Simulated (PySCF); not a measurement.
Gas-phase reaction: COS + H2 + CH3CHO (ethanal) = SO2 + C3H6 (propylene)

Energies from PySCF (xtb for GFN2), thermal terms from the rigid-rotor harmonic-oscillator model, ideal gas at 1 bar. The comparison is the NASA 1993 polynomial table, which mixes measured and estimated data. † marks an energy on the PBE0/def2-TZVP geometry and frequencies; other levels use their own. CCSD(T) freezes the core. All species are closed-shell singlets. B3LYP is the form with VWN-RPA correlation. For this reaction the table lies outside the span of B3LYP, CCSD(T), M06-2X, MP2, PBE0, r2SCAN, ωB97M-V, ωB97X-V in their largest bases here; which side is off was not settled. CCSD(T) isn't extrapolated to the basis-set limit; its ΔH°(298 K) is 177.1 kJ in def2-SVP and 57.2 kJ in def2-TZVPP. The harmonic model lacks anharmonicity and excited electronic states, which grow with temperature; levels with a mode under 35 cm⁻¹ are left out. Internal rotation in CH3CHO (ethanal), C3H6 (propylene) is treated as a harmonic vibration of one conformer, which makes the entropy rough. Warning, large T1 diagnostic: COS, SO2 (CCSD(T)/def2-SVP†).

ΔH° and ΔS° at 298 K: table 27 kJ, -111 J/K; B3LYP/def2-TZVP† 70 kJ, -111 J/K; CCSD(T)/def2-SVP† 177 kJ, -111 J/K; GFN2-xTB -19 kJ, -112 J/K.

Problem. With the heat capacities included, give log10 K at 1000, 1400, 1600, 1800, 2500 K for each.

Solution. 
```
T (K)  table  B3LYP/def2-TZVP†  CCSD(T)/def2-SVP†  GFN2-xTB
-----  -----  ----------------  -----------------  --------
1000    -7.6              -9.9              -15.5      -5.3
1400    -7.3              -8.9              -12.9      -5.7
1600    -7.2              -8.7              -12.1      -5.8
1800    -7.1              -8.4              -11.5      -5.9
2500    -6.9              -7.9              -10.1      -6.1
```
Ten kJ in ΔG° is worth 0.52 decades in K at 1000 K and 0.21 at 2500 K. Holding ΔH° and ΔS° at their 298 K values would give -6.4 (table), -7.3 (B3LYP/def2-TZVP†), -9.5 (CCSD(T)/def2-SVP†) at 2500 K.
